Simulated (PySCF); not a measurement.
Gas-phase reaction: (CH3)2SiH2 + 2 C2H2 (acetylene) ⇌ SiH4 + 2 C3H4 (cyclic)

Computed with PySCF and rigid-rotor harmonic-oscillator thermochemistry at 1 bar. † marks an energy on the PBE0/def2-TZVP geometry and frequencies; other levels use their own. All species are closed-shell singlets. The harmonic model lacks anharmonicity and excited electronic states, which grow with temperature; levels with a mode under 35 cm⁻¹ are left out. Internal rotation in (CH3)2SiH2 is treated as a harmonic vibration of one conformer, which makes the entropy rough.

ΔH° and ΔS° at 298 K: BLYP/def2-TZVP† 216 kJ, -8 J/K; HF/def2-TZVP† 236 kJ, -8 J/K; M06-2X/def2-TZVP† 191 kJ, -8 J/K; PBE/def2-SVP 130 kJ, -8 J/K; ωB97M-V/def2-TZVP† 208 kJ, -8 J/K.

Q: With the heat capacities included, give log10 K (1 bar) at 500, 800, 1200, 1600, 1800 K from BLYP/def2-TZVP†, HF/def2-TZVP†, M06-2X/def2-TZVP†, PBE/def2-SVP, ωB97M-V/def2-TZVP†.

A: 
```tsv
T (K)	BLYP/def2-TZVP†	HF/def2-TZVP†	M06-2X/def2-TZVP†	PBE/def2-SVP	ωB97M-V/def2-TZVP†
500	-23.1	-25.2	-20.6	-14.2	-22.3
800	-15.0	-16.3	-13.4	-9.4	-14.5
1200	-10.6	-11.4	-9.5	-6.8	-10.2
1600	-8.4	-9.0	-7.6	-5.5	-8.1
1800	-7.7	-8.3	-7.0	-5.1	-7.4
```
